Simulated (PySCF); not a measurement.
Gas-phase reaction: 2 CF2 + CH3C(CH3)2CH3 → 2 CH2CF2 + C3H8

Energies from PySCF (xtb for GFN2), thermal terms from the rigid-rotor harmonic-oscillator model, ideal gas at 1 bar. † marks an energy on the PBE0/def2-TZVP geometry and frequencies; other levels use their own. CCSD(T) freezes the core. 6-31G* has spherical d functions here. All species are closed-shell singlets. B3LYP is the form with VWN-RPA correlation. CCSD(T) isn't extrapolated to the basis-set limit.

| level | ΔH°(298 K), kJ |
|---|---|
| B3LYP/6-31G* | -283 |
| BLYP/def2-TZVP† | ? |
| CCSD(T)/def2-SVP† | -237 |
| GFN2-xTB | -413 |
| HF/6-31G* | ? |
| HF/def2-TZVP† | -239 |
| M06-2X/def2-TZVP† | -268 |
| PBE/def2-SVP | -303 |
| PBE0/def2-TZVP | -288 |
| ωB97M-V/def2-TZVP† | ? |
| ωB97X-V/def2-TZVP† | ? |

Task: What belongs in the gaps?

Result: 
- BLYP/def2-TZVP†, ΔH°(298 K), kJ: -286
- HF/6-31G*, ΔH°(298 K), kJ: -228
- ωB97M-V/def2-TZVP†, ΔH°(298 K), kJ: -242
- ωB97X-V/def2-TZVP†, ΔH°(298 K), kJ: -245
